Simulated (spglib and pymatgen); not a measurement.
## Co(NiSe$_{2}$)$_{2}$ structure problem

```
Co(NiSe2)2
1.0
    5.99542    -1.81576     0.00000
    5.99542     1.81576     0.00000
   -3.09208     0.00000     5.33310
Co Ni Se
1 2 4
Cartesian
  6.64361   0.00000   3.84741
 -3.06055   0.00000   5.32009
  2.25514   0.00000   1.48116
  8.82278   0.00000   2.91310
  0.03082   0.00000   2.47472
  4.61265   0.00000   5.19305
  4.29959   0.00000   0.10293
```

Problem. Compute the reciprocal basis b1, b2, b3 (a_i·b_j = 2π δ_ij).

Solution. rows in 1/Å:
```
 0.5240  -1.7302   0.3038
 0.5240   1.7302   0.3038
 0.0000   0.0000   1.1781
```

Zone volume 2.136 Å⁻³.

Problem. How many irreducible k-points remain of a Γ-centred 10×10×6 mesh, with time reversal?

Solution. 172 of 600.

The structure is the DFT-relaxed one (GGA, GGA+U or r2SCAN) of Materials Project entry mp-1226512. Analysis: spglib and pymatgen, 0.01 Å.
